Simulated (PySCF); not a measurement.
Gas-phase reaction: 2 GeO + 2 Cl₂ = 2 GeCl₂ + O₂

Energies from PySCF (xtb for GFN2), thermal terms from the rigid-rotor harmonic-oscillator model, ideal gas at 1 bar. † marks an energy on the PBE0/def2-TZVP geometry and frequencies; other levels use their own. CCSD(T) freezes the core. Open shells (unrestricted): O₂ (multiplicity 3); the rest are closed-shell singlets. GFN2 has no spin-polarisation term. Ge: all electrons, no relativistic terms. CCSD(T) isn't extrapolated to the basis-set limit. Warning, large T1 diagnostic: GeO (CCSD(T)/def2-SVP†).

GFN2-xTB gives ΔH°(298 K) = 34 kJ.

Q: What do ωB97M-V/def2-TZVP†, PBE0/def2-SVP†, CCSD(T)/def2-SVP† give?

A: ωB97M-V/def2-TZVP†: -320 kJ; PBE0/def2-SVP†: -420 kJ; CCSD(T)/def2-SVP†: -306 kJ. For scale, ΔH°(298 K) is 34 kJ at this level, -320 kJ at ωB97M-V/def2-TZVP†, and runs from -508 to 34 kJ over the 20 levels computed († marks an energy on the PBE0/def2-TZVP geometry).
